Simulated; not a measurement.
A geometry optimisation was started from the structure below. TiCl2(CH3)2, start shape: square planar, trans C/Cl, C/Cl.

```xyz
11

Ti    -0.7141    -0.7141     0.0000
C      1.6263    -0.7141     0.0000
H      1.9901    -0.7141     1.0275
H      1.9901    -1.6039    -0.5137
H      1.9901     0.1758    -0.5137
C     -0.7141     1.6263     0.0000
H     -0.7141     1.9901    -1.0275
H     -1.6039     1.9901     0.5137
H      0.1758     1.9901     0.5137
Cl    -3.3123    -0.7141     0.0000
Cl    -0.7141    -3.3123     0.0000
```
Charge 0, spin multiplicity 1.

What does the optimisation end at, by PBE0/def2-TZVP, restricted?

After 21 energy evaluations the energy has fallen by 100.9 kcal/mol and the intended bonds are there, in a shape that is tetrahedral. The end point (C2v): minimum.

Final distances Ti1–C2 2.037 Å, Ti1–C6 2.037 Å, Ti1–Cl10 2.195 Å, Ti1–Cl11 2.195 Å; angles at Ti1 104, 108, 108, 108, 108, 118°.

Bonds are judged by distance (1.2 times the sum of covalent radii, 1.32 for bridging hydrogen, 1.5 where pieces are held stiffly; atoms across a flat four-ring of two O, N, S or halogen bridges, and doubly bridged s-block atoms, are not joined).
